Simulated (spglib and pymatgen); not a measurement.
A powder of Ag2Cl3 is trigonal.

Simulated powder pattern, Cu Kα, λ = 1.54184 Å (kinematic, ideal powder, no thermal factors, no anomalous dispersion; the 18 strongest lines at most, above 1 %, up to 2θ = 90°):

| 2θ (°) | I/Imax (%) |
|---|---|
| 18.31 | 50 |
| 25.03 | 58 |
| 26.94 | 63 |
| 30.80 | 27 |
| 32.77 | 7.9 |
| 37.11 | 26 |
| 40.40 | 100 |
| 42.92 | 8.8 |
| 46.45 | 24 |
| 47.59 | 47 |
| 52.93 | 14 |
| 55.54 | 8.6 |
| 61.84 | 7.8 |
| 64.16 | 23 |
| 67.31 | 12 |
| 80.29 | 8.4 |
| 81.11 | 13 |
| 83.67 | 22 |

Q: What lattice and cell parameters give these lines?

A: Centring R, a = b = 6.6189 Å, c = 18.1447 Å, α = β = 90.00°, γ = 120.00°. Lines: 18.31° (0 1 -1 2), 25.03° (1 0 -1 4), 26.94° (1 1 -2 0), 30.80° (1 1 -2 3), 32.77° (2 0 -2 2), 37.11° (0 2 -2 4), 40.40° (1 1 -2 6), 42.92° (1 2 -3 2), 46.45° (2 1 -3 4), 47.59° (3 0 -3 0), 52.93° (1 0 -1 10), 55.54° (2 2 -4 0), 61.84° (1 3 -4 4), 64.16° (2 2 -4 6), 67.31° (2 1 -3 10), 80.29° (1 3 -4 10), 81.11° (3 0 -3 12)+(0 3 -3 12), 83.67° (4 1 -5 6)+(1 4 -5 6). The structure behind the pattern has space group R-3c, hexagonal axes (No. 167); the lines alone need not fix it.

Structure: Materials Project mp-864635, relaxed with DFT. Analysis: spglib and pymatgen, 0.01 Å.
